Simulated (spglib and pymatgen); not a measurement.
Space group P-6m2 (No. 187); a = 4.4148 Å, b = 4.4148 Å, c = 3.5687 Å, α = 90.00°, β = 90.00°, γ = 120.00°

```json
[
 {"atom": "Dy", "site": "1a", "symmetry": "-6m2", "x": "0.0000", "y": "0.0000", "z": "0.0000"},
 {"atom": "Al", "site": "1d", "symmetry": "-6m2", "x": "0.3333", "y": "0.6667", "z": "0.5000"},
 {"atom": "Ga", "site": "1f", "symmetry": "-6m2", "x": "0.6667", "y": "0.3333", "z": "0.5000"}
]
```

The cell is strained by +2 % along [110]; perpendicular directions and fractional coordinates are kept.

Task: What space group results, and how do the sites split?

Result: Orthorhombic, point group mm2 (order 4, from 12), Pearson symbol oS6. (No energy is implied.) Sites in one of the equivalent settings:

Space group Amm2 (No. 38); a = 3.5687 Å, b = 4.5031 Å, c = 7.6467 Å, α = β = γ = 90.00°

```csv
atom,site,symmetry,x,y,z
Dy,2a,mm2,0.0000,0.0000,0.0000
Al,2b,mm2,0.5000,0.5000,0.8333
Ga,2b,mm2,0.5000,0.5000,0.1667
```

Structure: Materials Project mp-1225267, relaxed with DFT. By spglib and pymatgen, symprec 0.01 Å.
